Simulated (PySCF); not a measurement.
From computed data to an observable: refractive index and permittivity of the vapour

HfOCl₂, SMILES [Cl][Hf](=[O])[Cl], multiplicity 1.

Geometry: B3LYP-D3(BJ)/def2-SVP. The multiplicity is an assumed one; other spin states were not compared. The def2 effective core potentials stand for the cores of Hf; spin–orbit coupling is left out.

PBE/def2-TZVPD (PySCF) gives a mean static polarisability of 71.6 bohr³ and a dipole moment of 4.26 D. Take an ideal gas at 298.15 K and 0.01 bar, whether or not the substance is that volatile.

Problem. Work out n − 1 in the optical limit and the static ε − 1.

Solution. 
Polarisability volume α' = 71.6 × 0.148185 = 10.61 Å³. Number density N = p/kT = 2.43e-7 Å⁻³.
Dilute limit of Lorentz–Lorenz: n − 1 = 2π N α' = 1.6e-5.
Orientation term of Debye: μ²/(3kT) = 8.098 Å³ × μ²(D²) = 146.96 Å³.
ε − 1 = 4π N (α' + μ²/3kT) = 0.00048. Orientation of the dipole supplies 93 % of the static response; it can't follow optical fields. Vibrational polarisation and dispersion are left out.
